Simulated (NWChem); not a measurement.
```json
[
 {"": "A", "SMILES": "O=CB(O)CF", "formula": "C2H4BFO2", "geometry optimised at": "PBE0/def2-SVP"},
 {"": "B", "SMILES": "CC1OCO1", "formula": "C3H6O2", "geometry optimised at": "B3LYP/6-31G* (spherical d)"},
 {"": "C", "SMILES": "C(C=O)OC", "formula": "C3H6O2", "geometry optimised at": "B3LYP/6-31G* (spherical d)"},
 {"": "D", "SMILES": "C1COCO1", "formula": "C3H6O2", "geometry optimised at": "B3LYP/6-31G* (spherical d)"}
]
```

Task: Rank by dipole moment, lowest first, as NWChem gives it at PBE/def2-TZVP. Flexible species stand in one conformer each, which need not be the lowest.

Result: B (0.37 D), D (1.12 D), A (1.51 D), C (2.03 D)
